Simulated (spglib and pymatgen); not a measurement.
Mg3P2H16O16: a form to analyse

Here is the system:

```
Mg3P2H16O16
1.0
    5.08303    -6.71706     0.00000
    5.08303     6.71706     0.00000
   -1.24539     0.00000     4.52596
Mg H P O
3 16 2 16
Direct
  0.00000   0.00000   0.00000
  0.38950   0.61050   0.00000
  0.61050   0.38950   0.00000
  0.74110   0.17930   0.71220
  0.25890   0.82070   0.28780
  0.82070   0.25890   0.28780
  0.17930   0.74110   0.71220
  0.56720   0.17940   0.51100
  0.43280   0.82060   0.48900
  0.82060   0.43280   0.48900
  0.17940   0.56720   0.51100
  0.31350   0.06550   0.96080
  0.68650   0.93450   0.03920
  0.93450   0.68650   0.03920
  0.06550   0.31350   0.96080
  0.20590   0.04410   0.64040
  0.79410   0.95590   0.35960
  0.95590   0.79410   0.35960
  0.04410   0.20590   0.64040
  0.68650   0.68650   0.61390
  0.31350   0.31350   0.38610
  0.21260   0.98660   0.81120
  0.78740   0.01340   0.18880
  0.01340   0.78740   0.18880
  0.98660   0.21260   0.81120
  0.18070   0.62470   0.71440
  0.81930   0.37530   0.28560
  0.37530   0.81930   0.28560
  0.62470   0.18070   0.71440
  0.56140   0.75460   0.77180
  0.43860   0.24540   0.22820
  0.24540   0.43860   0.22820
  0.75460   0.56140   0.77180
  0.39760   0.39760   0.71410
  0.60240   0.60240   0.28590
  0.15790   0.15790   0.38100
  0.84210   0.84210   0.61900
```

Q: Reduce this cell to its standard setting and name the space group.

A: Monoclinic, point group 2/m, Pearson symbol mS74; the primitive cell holds 37 atoms. Sites, in one of the equivalent choices of origin:

Space group C2/m (No. 12); a = 10.1661 Å, b = 13.4341 Å, c = 4.6942 Å, α = γ = 90.00°, β = 105.39°

| atom | site | symmetry | x | y | z |
|---|---|---|---|---|---|
| Mg | 2a | 2/m | 0.0000 | 0.0000 | 0.0000 |
| Mg | 4g | 2 | 0.0000 | 0.3895 | 0.0000 |
| H | 8j | 1 | 0.0398 | 0.2191 | 0.2878 |
| H | 8j | 1 | 0.1267 | 0.3061 | 0.4890 |
| H | 8j | 1 | 0.3105 | 0.3760 | 0.0392 |
| H | 8j | 1 | 0.1250 | 0.0809 | 0.6404 |
| P | 4i | m | 0.3135 | 0.0000 | 0.3861 |
| O | 8j | 1 | 0.4004 | 0.3870 | 0.1888 |
| O | 8j | 1 | 0.0973 | 0.2780 | 0.2856 |
| O | 8j | 1 | 0.3420 | 0.0966 | 0.2282 |
| O | 4i | m | 0.1024 | 0.5000 | 0.2859 |
| O | 4i | m | 0.1579 | 0.0000 | 0.3810 |

Coordinates from mp-24638 of the Materials Project (computed, not measured). (spglib and pymatgen; tolerance 0.01 Å.)
